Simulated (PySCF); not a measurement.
Gas-phase reaction: 4 (CH3)3SiH ⇌ 4 ethylsilane + C4H8 (trans-2-butene)

Computed with PySCF (xtb for GFN2) and rigid-rotor harmonic-oscillator thermochemistry at 1 bar. † marks an energy on the PBE0/def2-TZVP geometry and frequencies; other levels use their own. MP2 and CCSD(T) freeze the core. 6-31G* has spherical d functions here. All species are closed-shell singlets. B3LYP is the form with VWN-RPA correlation. MP2 isn't extrapolated to the basis-set limit; its ΔH°(298 K) is 372.5 kJ in def2-SVP and 460.5 kJ in def2-TZVPP. CCSD(T) isn't extrapolated to the basis-set limit. The harmonic model lacks anharmonicity and excited electronic states, which grow with temperature; levels with a mode under 35 cm⁻¹ are left out. Internal rotation in (CH3)3SiH, ethylsilane, C4H8 (trans-2-butene) is treated as a harmonic vibration of one conformer, which makes the entropy rough.

```json
[
 {"level": "B3LYP/6-31G*", "ΔE electronic, kJ": "393", "ΔH°(298 K), kJ": "366", "ΔS°(298 K), J/K": "155", "ΔG°(1600 K), kJ": "157"},
 {"level": "CCSD(T)/def2-SVP†", "ΔE electronic, kJ": "362", "ΔH°(298 K), kJ": "337", "ΔS°(298 K), J/K": "159", "ΔG°(1600 K), kJ": "127"},
 {"level": "GFN2-xTB", "ΔE electronic, kJ": "-27", "ΔH°(298 K), kJ": "-68", "ΔS°(298 K), J/K": "128", "ΔG°(1600 K), kJ": "-247"},
 {"level": "HF/def2-TZVP†", "ΔE electronic, kJ": "399", "ΔH°(298 K), kJ": "374", "ΔS°(298 K), J/K": "159", "ΔG°(1600 K), kJ": "164"},
 {"level": "M06-2X/def2-TZVP†", "ΔE electronic, kJ": "475", "ΔH°(298 K), kJ": "450", "ΔS°(298 K), J/K": "159", "ΔG°(1600 K), kJ": "240"},
 {"level": "MP2/def2-TZVPP†", "ΔE electronic, kJ": "485", "ΔH°(298 K), kJ": "461", "ΔS°(298 K), J/K": "159", "ΔG°(1600 K), kJ": "250"},
 {"level": "PBE/def2-SVP", "ΔE electronic, kJ": "403", "ΔH°(298 K), kJ": "377", "ΔS°(298 K), J/K": "155", "ΔG°(1600 K), kJ": "172"},
 {"level": "PBE/def2-TZVP†", "ΔE electronic, kJ": "452", "ΔH°(298 K), kJ": "428", "ΔS°(298 K), J/K": "159", "ΔG°(1600 K), kJ": "217"},
 {"level": "PBE0/def2-TZVP", "ΔE electronic, kJ": "466", "ΔH°(298 K), kJ": "442", "ΔS°(298 K), J/K": "159", "ΔG°(1600 K), kJ": "231"},
 {"level": "r2SCAN/def2-TZVP†", "ΔE electronic, kJ": "489", "ΔH°(298 K), kJ": "465", "ΔS°(298 K), J/K": "159", "ΔG°(1600 K), kJ": "254"},
 {"level": "ωB97X-V/def2-TZVP†", "ΔE electronic, kJ": "464", "ΔH°(298 K), kJ": "439", "ΔS°(298 K), J/K": "159", "ΔG°(1600 K), kJ": "229"}
]
```
ΔH° is lowest at GFN2-xTB and highest at r2SCAN/def2-TZVP†. No reference value is set beside these.
